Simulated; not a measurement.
Input:

Input for the program:
```yaml
crystal:
  periodic: [false, false, false]
  atoms:
    - {symbol: C, position_ang: [-1.95561335, 0.91234302, 0.81346032]}
    - {symbol: C, position_ang: [-0.83835130, -0.09505271, 0.53070346]}
    - {symbol: C, position_ang: [-1.41682695, -1.34774338, -0.13312180]}
    - {symbol: C, position_ang: [0.30433600, 0.51360752, -0.28916465]}
    - {symbol: C, position_ang: [1.69255718, -0.20615224, -0.15758550]}
    - {symbol: O, position_ang: [2.65769323, 0.32887307, -0.88130629]}
    - {symbol: H, position_ang: [-2.39856200, 1.26822540, -0.12283843]}
    - {symbol: H, position_ang: [-1.57021640, 1.78510526, 1.34636537]}
    - {symbol: H, position_ang: [-2.76094804, 0.47329768, 1.41610622]}
    - {symbol: H, position_ang: [-0.41278210, -0.39889102, 1.49783661]}
    - {symbol: H, position_ang: [-2.17185107, -1.82992771, 0.49911039]}
    - {symbol: H, position_ang: [-1.89439529, -1.08762597, -1.08428547]}
    - {symbol: H, position_ang: [-0.62753000, -2.06977313, -0.34339139]}
    - {symbol: H, position_ang: [0.03840978, 0.53552633, -1.35396391]}
    - {symbol: H, position_ang: [0.47034336, 1.55447618, 0.01295147]}
    - {symbol: H, position_ang: [1.87219344, -0.21799120, 0.97278530]}
    - {symbol: H, position_ang: [1.47718312, -1.30541985, -0.37597674]}
basis:
  gaussian:
    orbitals: def2-TZVP
hamiltonian:
  xc: {name: PBE0}
total_charge: -1
```

### Question
Predict the final energy.

### Answer
-272.13586 Eh (PBE0/def2-TZVP). The basis has 252 functions.

It need not be the lowest isomer of its formula. Whether it binds its extra electron was not tested at this geometry.
